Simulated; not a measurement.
## Convergence series on Rb2MgF4 (I4/mmm, 7 atoms in the cell)

```
CELL_PARAMETERS angstrom
     -2.01043     2.01043     6.84521
      2.01043    -2.01043     6.84521
      2.01043     2.01043    -6.84521
ATOMIC_POSITIONS crystal
  Rb 0.64917 0.64917 0.00000
  Rb 0.35083 0.35083 0.00000
  Mg 0.00000 0.00000 0.00000
  F  0.00000 0.50000 0.50000
  F  0.50000 0.00000 0.50000
  F  0.85498 0.85498 0.00000
  F  0.14502 0.14502 0.00000
```

Method: PBE0, default PAW files made with PBE (plane waves).

The starting cell comes from a database of computed structures (which also holds hypothetical and non-ambient phases and stackings), without a prior relaxation at this level. Its lattice was rescaled by a random factor within 2.5 % of one. The program's pressure includes its estimate of the finite-basis (Pulay) stress.

Held fixed: basis.ecutwfc = 420 eV; hamiltonian.xc = pbe0; hamiltonian.pseudopotentials = {kind: paw} (the program's default PAW files); scf.occupations.method = fixed.

ΔF is the free energy per atom less that of the last row (5 5 5).

```csv
kpoints.mp_grid.grid,ΔF (meV/atom),pressure (GPa),largest force (eV/Å),gap on the mesh (eV),k-points
1 1 1,389.4,10.15,0.539,9.561,1
2 2 2,1.98,2.27,0.054,9.523,4
3 3 3,0.05,2.21,0.059,9.562,6
4 4 4,0.01,2.21,0.060,9.517,13
5 5 5,0.00,2.21,0.059,9.539,18
```

Pressure within 0.05 GPa of the last row: from kpoints.mp_grid.grid = 3 3 3 on; the one before it is off by 0.060 GPa. The value it settles on is 2.21 GPa at this level of theory and with the other settings as held.

Energy within 5 meV/atom of the last row: from kpoints.mp_grid.grid = 2 2 2 on; the one before it is off by 390 meV/atom.

Gaps are taken between levels on the mesh.

Keys are those of the program.
